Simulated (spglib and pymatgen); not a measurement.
Ba2PrRuO6 in Fm-3m

Space group Fm-3m (No. 225); a = 8.6313 Å, b = 8.6313 Å, c = 8.6313 Å, α = 90.00°, β = 90.00°, γ = 90.00°

| atom | site | symmetry | x | y | z |
|---|---|---|---|---|---|
| Ba | 8c | -43m | 0.2500 | 0.2500 | 0.2500 |
| Pr | 4a | m-3m | 0.0000 | 0.0000 | 0.0000 |
| Ru | 4b | m-3m | 0.5000 | 0.5000 | 0.5000 |
| O | 24e | 4m.m | 0.0000 | 0.0000 | 0.2705 |

**Question.** List all atoms of the conventional cell.

**Answer.** 40 atoms, in fractional coordinates:

| atom | x | y | z |
|---|---|---|---|
| Ba | 0.2500 | 0.2500 | 0.2500 |
| Ba | 0.2500 | 0.2500 | 0.7500 |
| Ba | 0.2500 | 0.7500 | 0.2500 |
| Ba | 0.2500 | 0.7500 | 0.7500 |
| Ba | 0.7500 | 0.2500 | 0.2500 |
| Ba | 0.7500 | 0.2500 | 0.7500 |
| Ba | 0.7500 | 0.7500 | 0.2500 |
| Ba | 0.7500 | 0.7500 | 0.7500 |
| Pr | 0.0000 | 0.0000 | 0.0000 |
| Pr | 0.0000 | 0.5000 | 0.5000 |
| Pr | 0.5000 | 0.0000 | 0.5000 |
| Pr | 0.5000 | 0.5000 | 0.0000 |
| Ru | 0.0000 | 0.0000 | 0.5000 |
| Ru | 0.0000 | 0.5000 | 0.0000 |
| Ru | 0.5000 | 0.0000 | 0.0000 |
| Ru | 0.5000 | 0.5000 | 0.5000 |
| O | 0.0000 | 0.0000 | 0.2705 |
| O | 0.0000 | 0.0000 | 0.7295 |
| O | 0.0000 | 0.2295 | 0.5000 |
| O | 0.0000 | 0.2705 | 0.0000 |
| O | 0.0000 | 0.5000 | 0.2295 |
| O | 0.0000 | 0.5000 | 0.7705 |
| O | 0.0000 | 0.7295 | 0.0000 |
| O | 0.0000 | 0.7705 | 0.5000 |
| O | 0.2295 | 0.0000 | 0.5000 |
| O | 0.2295 | 0.5000 | 0.0000 |
| O | 0.2705 | 0.0000 | 0.0000 |
| O | 0.2705 | 0.5000 | 0.5000 |
| O | 0.5000 | 0.0000 | 0.2295 |
| O | 0.5000 | 0.0000 | 0.7705 |
| O | 0.5000 | 0.2295 | 0.0000 |
| O | 0.5000 | 0.2705 | 0.5000 |
| O | 0.5000 | 0.5000 | 0.2705 |
| O | 0.5000 | 0.5000 | 0.7295 |
| O | 0.5000 | 0.7295 | 0.5000 |
| O | 0.5000 | 0.7705 | 0.0000 |
| O | 0.7295 | 0.0000 | 0.0000 |
| O | 0.7295 | 0.5000 | 0.5000 |
| O | 0.7705 | 0.0000 | 0.5000 |
| O | 0.7705 | 0.5000 | 0.0000 |

Structure: Materials Project mp-12912, relaxed with DFT. Worked out with spglib and pymatgen to 0.01 Å.
